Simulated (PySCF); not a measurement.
Gas-phase reaction: 2 BHF2 + F2 → 2 BF3 + 2 H

Energies from PySCF, thermal terms from the rigid-rotor harmonic-oscillator model, ideal gas at 1 bar. The comparison is the NASA 1993 polynomial table, which mixes measured and estimated data. † marks an energy on the PBE0/def2-TZVP geometry and frequencies. Open shells (unrestricted): H (multiplicity 2); the rest are closed-shell singlets. The table's entry may be an old estimate for BHF2 (not checked at source).

LDA/def2-TZVP† gives ΔH°(298 K) = -347.9 kJ.

Problem. What does PBE/def2-TZVP† give, and where does the table lie?

Solution. PBE/def2-TZVP†: -339.8 kJ. Table: -367.6 kJ.
